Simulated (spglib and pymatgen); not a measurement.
```cif
data_Ho22Pr8S44
_chemical_formula_sum 'Pr8 Ho22 S44'
_space_group_name_H-M_alt 'C2/m'
_space_group_IT_number 12
_space_group_name_Hall '-C 2y'
_cell_length_a 39.23287
_cell_length_b 3.95557
_cell_length_c 11.37974
_cell_angle_alpha 90.000
_cell_angle_beta 91.552
_cell_angle_gamma 90.000
loop_
_atom_site_label
_atom_site_type_symbol
_atom_site_symmetry_multiplicity
_atom_site_Wyckoff_symbol
_atom_site_fract_x
_atom_site_fract_y
_atom_site_fract_z
_atom_site_occupancy
Pr1 Pr 4 i 0.10430 0.00000 0.01230 1
Pr2 Pr 4 i 0.36720 0.00000 0.34760 1
Ho1 Ho 4 i 0.29800 0.50000 0.05750 1
Ho2 Ho 4 i 0.46180 0.00000 0.27150 1
Ho3 Ho 4 i 0.15770 0.50000 0.30190 1
Ho4 Ho 4 i 0.26410 0.00000 0.35190 1
Ho5 Ho 4 i 0.06940 0.00000 0.35980 1
Ho6 Ho 2 a 0.00000 0.00000 0.00000 1
S1 S 4 i 0.08740 0.00000 0.75260 1
S2 S 4 i 0.18870 0.00000 0.69200 1
S3 S 4 i 0.27990 0.00000 0.59020 1
S4 S 4 i 0.44560 0.00000 0.49540 1
S5 S 4 i 0.13450 0.00000 0.45370 1
S6 S 4 i 0.09280 0.50000 0.21210 1
S7 S 4 i 0.45310 0.00000 0.03120 1
S8 S 4 i 0.35060 0.00000 0.09180 1
S9 S 4 i 0.16830 0.00000 0.15150 1
S10 S 4 i 0.00770 0.00000 0.23860 1
S11 S 4 i 0.25530 0.00000 0.11900 1
```

### Question
List the strongest reflections for Co Kα radiation (λ = 1.79026 Å).

### Answer
Simulated powder pattern, Co Kα, λ = 1.79026 Å (kinematic, ideal powder, no thermal factors, no anomalous dispersion; the 30 strongest lines at most, above 1 %, up to 2θ = 90°):

```csv
2θ (°),d (Å),I/Imax (%),hkl
18.39,5.602,27,(601)
27.31,3.792,79,(003)
27.83,3.722,25,(-1 1 1)
28.18,3.677,100,(10 0 1)
28.93,3.584,25,(311)
29.59,3.505,17,(403)
30.67,3.385,60,(-5 1 1)
31.77,3.270,48,(-10 0 2)
32.15,3.232,49,(112)
34.91,2.984,18,(512)
36.63,2.849,63,(-9 1 1)
37.24,2.804,16,(204)
38.88,2.690,16,(-3 1 3)+(10 0 3)
39.51,2.648,57,(11 1 0)
42.34,2.479,29,(-7 1 3)
46.38,2.273,14,(10 0 4)
48.46,2.181,19,(15 1 0)
48.80,2.167,14,(-6 0 5)
49.18,2.151,54,(11 1 3)+(-15 1 1)
49.99,2.119,13,(714)
51.53,2.059,36,(-9 1 4)
53.42,1.991,14,(-10 0 5)
53.82,1.978,43,(020)
54.13,1.967,27,(115)
54.92,1.941,26,(-20 0 1)
56.39,1.895,12,(-17 1 2)
61.39,1.754,18,(023)
61.85,1.742,24,(10 2 1)
63.87,1.692,15,(-10 2 2)
80.50,1.385,18,(-20 2 1)
```

The structure is the DFT-relaxed one (GGA, GGA+U or r2SCAN) of Materials Project entry mp-1202975. Worked out with spglib and pymatgen to 0.01 Å.
